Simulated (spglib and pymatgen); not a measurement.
```cif
data_Cr4O12Tm4
_chemical_formula_sum 'Tm4 Cr4 O12'
_space_group_name_H-M_alt 'Pnma'
_space_group_IT_number 62
_space_group_name_Hall '-P 2ac 2n'
_cell_length_a 5.50964
_cell_length_b 7.48370
_cell_length_c 5.16618
_cell_angle_alpha 90.000
_cell_angle_beta 90.000
_cell_angle_gamma 90.000
loop_
_space_group_symop_operation_xyz
  'x, y, z'
  '-x, -y, -z'
  '-x+1/2, -y, z+1/2'
  'x+1/2, y, -z+1/2'
  'x+1/2, -y+1/2, -z+1/2'
  '-x+1/2, y+1/2, z+1/2'
  '-x, y+1/2, -z'
  'x, -y+1/2, z'
loop_
_atom_site_label
_atom_site_type_symbol
_atom_site_symmetry_multiplicity
_atom_site_Wyckoff_symbol
_atom_site_fract_x
_atom_site_fract_y
_atom_site_fract_z
_atom_site_occupancy
Tm1 Tm 4 c 0.07277 0.25000 0.97854 1
Cr1 Cr 4 b 0.00000 0.00000 0.50000 1
O1 O 4 c 0.45753 0.25000 0.11800 1
O2 O 8 d 0.19459 0.55981 0.18879 1
```

Do the factor-group analysis of the Γ-point phonons.

Point group mmm, 20 atoms in the primitive cell, 60 modes. Γ = 7Ag + 5B1g + 7B2g + 5B3g + 8Au + 10B1u + 8B2u + 10B3u. Acoustic: B1u + B2u + B3u. IR active: 9B1u + 7B2u + 9B3u. Raman active: 7Ag + 5B1g + 7B2g + 5B3g. Silent: 8Au. (Labels as in phonopy's character tables, standard setting.)

Coordinates from mp-777295 of the Materials Project (computed, not measured). Analysis: spglib and pymatgen, 0.01 Å.
